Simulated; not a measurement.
# C (diamond structure), cut as (111) film, 18 layers, monohydride, C18H2: gap against strain

Method: PBE (plane waves to 420 eV, PAW).

Model cells with vacuum, atoms relaxed in the symmetry of the start, in-plane lattice strained and held; no spin polarisation, no spin-orbit coupling. All 6 runs at hand. Cells whose bonds changed on relaxing and cells without a resolved gap are not counted.

```
strain ε (%)  Kohn-Sham gap (eV)    fit  residual
------------  ------------------  -----  --------
-4.0                       2.219  2.219     0.000
-2.0                       2.444  2.443     0.001
-1.0                       2.537  2.538    -0.001
1.0                        2.691  2.691     0.000
2.0                        2.750  2.750     0.000
```

Least squares on these 5 rows with a + b·ε + c·ε² gives a = 2.620, b = 0.07666, c = -0.005900; the standard error (residuals over rows less coefficients) is 0.0007 eV. It is the least of the forms tried; the others: a + b·ε, 0.0291 eV.

**Question.** One run of the series is withheld: strain ε (%) 4.0. What does the fit predict for it, and what does the run give?

**Answer.** The fit gives 2.832 eV; the run gives 2.851 eV. The fit is low by 0.019 eV, far more than its standard error. The row lies beyond the fitted range.
